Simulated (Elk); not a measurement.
# MnI: exchange couplings by hand from total energies

Aim: get Heisenberg couplings of MnI from the energies of collinear orders, with pencil and paper, and test them on an order left out of the fit.

Main program and level: Elk 11.2.3 (patched build); LDA (Perdew-Wang); all-electron APW+lo, Dirac cores, scalar-relativistic bands.

## (1) The starting structure

The structure is cubic, space group F-43m (No. 216). The conventional cell has a = 6.169 Å, b = 6.169 Å, c = 6.169 Å, α = 90.00°, β = 90.00°, γ = 90.00°. Nearest to Mn lie 4 I at 2.67 Å. Nearest to I lie 4 Mn at 2.67 Å. invented: CuI (F-43m) with Mn for Cu. Farther neighbours and most contacts between anions are not listed.

The cell is a made-up one and need not be a known phase.

## (2) The parallel order

All energies count from this run.

Moments are seeded by fields in the spheres (the last three columns under atoms), set against the wanted direction and reduced each loop.

elk.in reads:

```
tasks
  0
  33
  73

xctype
  3

rgkmax
  7.0

nempty
  12

swidth
  0.003

reducebf
  0.6

epsengy
  1e-05

maxscl
  100

lmaxi
  3

spinpol
  .true.

sppath
  './'

avec
  0.00000000000 5.82917014649 5.82917014649
  5.82917014649 0.00000000000 5.82917014649
  5.82917014649 5.82917014649 0.00000000000

atoms
  2
  'Mn.in'
  1
  0.2500000000 0.2500000000 0.2500000000   0.000000 0.000000 -0.675000
  'I.in'
  1
  0.0000000000 0.0000000000 0.0000000000   0.000000 0.000000 0.000000

ngridk
  6 6 6

plot3d
  0 0 0
  1 0 0
  0 1 0
  0 0 1
  22 22 22
```

Started as:

```bash
$ OMP_NUM_THREADS=4 elk
```

Numbers of over 12 decimals in the logs are rounded to 6 here.

What it wrote:

```text
Warning(gndstate): core states of species 2 leak from the muffin-tin :   0.1997421051E-03

--- INFO.OUT ---
┌─────────────────────────┐
│ Elk code version 11.2.3 │
└─────────────────────────┘

All units are atomic (Hartree, Bohr, etc.)

┌─────────────────────────────────────────────────┐
│ Ground-state run starting from atomic densities │
└─────────────────────────────────────────────────┘

Lattice vectors :
   0.000000000       5.829170146       5.829170146
   5.829170146       0.000000000       5.829170146
[...]
total calculated charge     :    77.99955776
 total charge                :    78.00000000
 error                       :   0.4422376965E-03

Moments :
 interstitial                :   0.2543403364
 muffin-tins
  species : 1 (Mn)
   atom 1                    :    3.693599934
  species : 2 (I)
   atom 1                    :   0.6131009328E-01
 total in muffin-tins        :    3.754910027
 total moment                :    4.009250363

┌──────────────────────────────┐
│ Self-consistent loop stopped │
└──────────────────────────────┘

Warning : core states of species 2 leak from the muffin-tin :   0.1997421051E-03

Wrote STATE.OUT

[key lines of the parts left out:]
total energy                :     -8269.7805332242
```

Run time: 19 s. Hardware: 4 threads of Arm Neoverse V2, shared host; peak memory 0.18 GiB.

Spin moment in the muffin-tin sphere by atom:

```tsv
atom	spin moment in the muffin-tin sphere (μB)
Mn1	3.69
I2	0.06
```

Numbers from this step:

```
density of states at the Fermi level : 2.942 states/eV/cell
moment between the spheres           : 0.2543 μB
magnetization                        : 4.009 μB
final state                          : ferromagnetic
```

After 19 cycles the largest moment stands at 3.69 μB.

## (3) The orders used for the fit

The other orders were run with the same settings, on meshes that hold the same points. Free energies (smearing 0.0816 eV, its entropy term included) are divided by the number of Mn atoms; q is in fractions of the reciprocal vectors of the first run's cell.

```tsv
order	atoms	mesh	free energy (eV)	eV per Mn	largest moment (μB)
F +	2	6×6×6	-225032.1923	-225032.1923	3.69
AF q=(0,0,1/2) +-	4	6×6×3	-450064.2830	-225032.1415	3.56
```

## (4) Counting neighbours

With E = −Σ J e_i·e_j over ordered pairs of unit vectors, turning a neighbour from parallel to opposed costs 2J a Mn atom. So an order lies 2 Σ n J over the parallel one, n being the opposed neighbours in each shell.

```tsv
shell	distance (Å)	neighbours	opposed in AF q=(0,0,1/2) +-	opposed in AF q=(0,1/2,1/2) +-
J1	4.36	12	6	8
J2	6.17	6	6	0
```

Only J1 is kept.

## (5) Solving

```
2 × 6 × J1 = +50.77 meV    (AF q=(0,0,1/2) +-)
J1 = +4.23 meV
```

## (6) The test

The couplings now give the orders that were left out:

```
2 × 8 × (+4.23) = +67.68 meV    (AF q=(0,1/2,1/2) +-)
```

The runs themselves:

```tsv
order	atoms	mesh	free energy (eV)	eV per Mn	largest moment (μB)	over the parallel order (meV)	foretold (meV)
AF q=(0,1/2,1/2) +-	4	6×3×6	-450064.2241	-225032.1120	3.50	+80.23	+67.68
```

## (7) One more shell

The miss asks for the next shell, which takes one more order into the fit and leaves none for a test.

```
2 × 6 × J1 + 2 × 6 × J2 = +50.77 meV    (AF q=(0,0,1/2) +-)
2 × 8 × J1 = +80.23 meV    (AF q=(0,1/2,1/2) +-)
J1 = +5.01 meV
J2 = -0.78 meV
```

## (8) Mean-field temperature

```
gain of F + over disorder = (12 − 2 × 0) × (+5.01) + (6 − 2 × 0) × (-0.78) = 55.4 meV
T = 2 × 55.4 / (3 × 0.08617) = 429 K
```

## (9) Results

* J1 (Mn–Mn at 4.36 Å): 4.23 meV
* largest miss on the orders left out: 13 meV
* J1 with 2 shells: 5.01 meV
* J2 with 2 shells: -0.78 meV
* mean-field ordering temperature: 429 K

**Reading.** The model misses the order left out by 13 meV, 16 % of the span of the orders, so it holds only roughly. With the next shell added the couplings are J1 = +5.01 and J2 = -0.78 meV, untested. The first dropped shell that the test feels is J2 at 6.17 Å. The site moments spread by 5.3 % over the orders. In a metal couplings reach far, and the mesh was not tested. The couplings are effective ones: further shells with opposed neighbours are folded into them or show in the miss. Mean field overstates the temperature of the model, and classical spins understate it for small quantum spins, by up to the factor (S+1)/S: about 1.5 for a moment of this size. A miss or a match within these factors says little.

[Logs and program files are shortened in this print: banners, set-up blocks, solver, clock and traceback lines can be left out without a mark of their own.]

[Logs are printed without paths, hosts, clocks, repeated set-up lines and the standing remarks that a program may print on its own settings, such as how far it seeks lower states.]

[Hosts, paths, dates, database ids (printed as entryN), source tags and the programs' standing remarks are cut or masked in the printed files.]

[Where a cell is said to come from a database of computed structures, the database is the Materials Project.]
